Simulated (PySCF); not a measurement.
Gas-phase reaction: GaH3 + 3 H2O = Ga(OH)3 + 3 H2

Method: PySCF energies (xtb for GFN2) plus ideal-gas RRHO corrections (1 bar). † marks an energy on the PBE0/def2-TZVP geometry and frequencies; other levels use their own. MP2 freezes the core. All species are closed-shell singlets. Ga: all electrons, no relativistic terms. GaH3, Ga(OH)3: computed as isolated molecules; such fragments, hydroxides, amides, oligomers or adducts are transient or little studied in the gas. MP2 isn't extrapolated to the basis-set limit; its ΔH°(298 K) is -195.9 kJ in def2-SVP and -184.4 kJ in def2-TZVPP. The harmonic model lacks anharmonicity and excited electronic states, which grow with temperature; levels with a mode under 35 cm⁻¹ are left out.

```csv
level,"ΔE electronic, kJ","ΔH°(298 K), kJ","ΔS°(298 K), J/K","ΔG°(1000 K), kJ"
GFN2-xTB,-198,-229,-69,-181
M06-2X/def2-TZVP†,-188,-215,-77,-159
MP2/def2-SVP†,-169,-196,-77,-140
MP2/def2-TZVPP†,-157,-184,-77,-128
PBE/def2-SVP,-160,-186,-74,-133
PBE0/def2-TZVP,-119,-146,-77,-90
r2SCAN/def2-TZVP†,-157,-184,-77,-128
LDA/def2-TZVP†,-135,-162,-77,-106
ωB97M-V/def2-TZVP†,-134,-162,-77,-106
```
ΔH° is lowest at GFN2-xTB and highest at PBE0/def2-TZVP. No reference value is set beside these.
